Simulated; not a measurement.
## Convergence test for Ca3Si2O7 (P1, 12 atoms in the cell)

```yaml
crystal:
  lattice:
    - [-1.84473, 1.84473, 9.63990]
    - [1.84473, -1.84473, 9.63990]
    - [1.84473, 1.84473, -9.63990]
  atoms:
    - { symbol: Ca, position: [0.49922, 0.49410, 0.99378] }
    - { symbol: Ca, position: [0.30846, 0.32122, 0.99846] }
    - { symbol: Ca, position: [0.67712, 0.69253, 0.00038] }
    - { symbol: Si, position: [0.09374, 0.09596, 0.99337] }
    - { symbol: Si, position: [0.90018, 0.90576, 0.00286] }
    - { symbol: O, position: [0.00356, 0.99604, 0.99827] }
    - { symbol: O, position: [0.59851, 0.08932, 0.50036] }
    - { symbol: O, position: [0.10523, 0.59705, 0.50943] }
    - { symbol: O, position: [0.40222, 0.90506, 0.49862] }
    - { symbol: O, position: [0.89898, 0.40438, 0.49726] }
    - { symbol: O, position: [0.20156, 0.19161, 0.00325] }
    - { symbol: O, position: [0.81123, 0.80698, 0.00395] }
```

Method: PBE (plane waves, PAW).

The starting cell was generated: these elements placed on a structure prototype, without a prior relaxation; it need not be a known phase or ordering of this composition. Its atoms were displaced at random. In the base run, with a pressure of about -11 GPa the cell is away from its equilibrium volume at this level. In the base run, forces exceed 1 eV/Å. The program's pressure includes its estimate of the finite-basis (Pulay) stress.

Held fixed: kpoints.mp_grid.grid = 4 4 6; hamiltonian.xc = pbe; hamiltonian.pseudopotentials = {kind: paw} (the program's default PAW files); scf.occupations.method = cold; scf.occupations.width = 0.0073 Ry.

ΔF is the free energy per atom less that of the last row (61.7 Ry).

The first pressure column holds the program's estimate of the finite-basis (Pulay) stress, which hides part of the cutoff error; the other is without it.

```csv
basis.ecutwfc,ΔF (meV/atom),pressure (GPa),largest force (eV/Å),gap on the mesh (eV),pressure at a fixed set of plane waves (GPa),plane waves,iterations
12.5 Ry,8579.4,-20.30,0.602,2.444,-334.45,657,10
15.4 Ry,3270.2,4.79,0.576,2.782,-175.82,907,10
18.4 Ry,1048.2,-8.47,1.269,3.205,-80.42,1189,8
21.7 Ry,300.2,-12.24,1.403,3.282,-36.62,1503,8
24.6 Ry,___,-11.17,1.292,3.281,-20.77,1849,8
27.9 Ry,19.8,-10.59,1.241,3.310,-13.39,2183,7
30.9 Ry,___,-10.59,1.243,3.313,-11.24,2581,7
35.6 Ry,0.69,-10.59,1.245,3.314,-10.61,3199,7
40.1 Ry,0.57,-10.59,1.245,3.314,-10.61,3769,7
46.3 Ry,0.25,-10.59,1.246,3.314,-10.61,4703,8
54 Ry,0.16,-10.60,1.246,3.314,-10.60,5895,7
61.7 Ry,0.00,-10.60,1.246,3.314,-10.61,7325,8
```

What belongs in the gaps?


- 24.6 Ry, ΔF (meV/atom): 94.1
- 30.9 Ry, ΔF (meV/atom): 3.8

Keys are those of the program.
